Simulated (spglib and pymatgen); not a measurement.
## ErZn5 structure problem

```cif
data_ErZn5
_chemical_formula_sum 'Er1 Zn5'
_space_group_name_H-M_alt 'P6/mmm'
_space_group_IT_number 191
_space_group_name_Hall '-P 6 2'
_cell_length_a 5.20251
_cell_length_b 5.20251
_cell_length_c 4.17257
_cell_angle_alpha 90.000
_cell_angle_beta 90.000
_cell_angle_gamma 120.000
loop_
_atom_site_label
_atom_site_type_symbol
_atom_site_symmetry_multiplicity
_atom_site_Wyckoff_symbol
_atom_site_fract_x
_atom_site_fract_y
_atom_site_fract_z
_atom_site_occupancy
Er1 Er 1 a 0.00000 0.00000 0.00000 1
Zn1 Zn 3 g 0.50000 0.50000 0.50000 1
Zn2 Zn 2 c 0.33333 0.66667 0.00000 1
```

Question: List the strongest reflections for Fe Kα radiation (λ = 1.93735 Å).

Answer: Simulated powder pattern, Fe Kα, λ = 1.93735 Å (kinematic, ideal powder, no thermal factors, no anomalous dispersion; the 30 strongest lines at most, above 1 %, up to 2θ = 90°):

```csv
2θ (°),I/Imax (%),hkl
24.83,1.0,(1 0 -1 0)
26.85,5.7,(0001)
36.89,49,(1 0 -1 1)
43.73,32,(1 1 -2 0)
50.93,35,(2 0 -2 0)
52.06,100,(1 1 -2 1)
55.33,26,(0002)
58.51,6.3,(2 0 -2 1)
73.05,15,(1 1 -2 2)
75.81,14,(2 1 -3 1)
78.52,21,(2 0 -2 2)
80.33,5.9,(3 0 -3 0)
86.55,25,(3 0 -3 1)
```

Coordinates from mp-569927 of the Materials Project (computed, not measured). By spglib and pymatgen, symprec 0.01 Å.
